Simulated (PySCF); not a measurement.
Gas-phase reaction: 3 Ga(CH3)3 + 3 C2H5 + 3 N → 3 Ga(CH3)3.NH3 + C6H6

Method: PySCF energies plus ideal-gas RRHO corrections (1 bar). S°(298 K) at PBE0/def2-TZVP differs from the NASA 1993 table for C2H5 (+9 J/mol/K); whether the harmonic model or the table's entry is off was not settled. † marks an energy on the PBE0/def2-TZVP geometry and frequencies; other levels use their own. MP2 freezes the core. 6-31G* has spherical d functions here. Open shells (unrestricted): C2H5 (multiplicity 2), N (multiplicity 4); the rest are closed-shell singlets. B3LYP is the form with VWN-RPA correlation. Ga: all electrons, no relativistic terms. Adducts (Ga(CH3)3.NH3) have no counterpoise correction, and HF, PBE, BLYP, B3LYP and PBE0 lack dispersion. Methyl groups turn as free rotors in Ga(CH3)3. MP2 isn't extrapolated to the basis-set limit; its ΔH°(298 K) is -1973.5 kJ in def2-SVP and -2084.7 kJ in def2-TZVPP. The harmonic model lacks anharmonicity and excited electronic states, which grow with temperature; levels with a mode under 35 cm⁻¹ are left out. Internal rotation in C2H5 is treated as a harmonic vibration of one conformer, which makes the entropy rough. Soft modes under 120 cm⁻¹ make the harmonic entropy rough for Ga(CH3)3.NH3.

```tsv
level	ΔE electronic, kJ	ΔH°(298 K), kJ	ΔS°(298 K), J/K	ΔG°(600 K), kJ
B3LYP/6-31G*	-1977	-1888	-744	-1445
B3LYP/def2-TZVP†	-2033	-1942	-756	-1492
HF/6-31G*	-1019	-922	-754	-472
HF/def2-TZVP†	-1091	-1001	-756	-551
MP2/def2-SVP†	-2064	-1973	-756	-1523
PBE0/def2-SVP†	-2113	-2023	-756	-1572
ωB97M-V/def2-TZVP†	-2128	-2038	-756	-1587
```
ΔH° is lowest at ωB97M-V/def2-TZVP† and highest at HF/6-31G*. No reference value is set beside these.
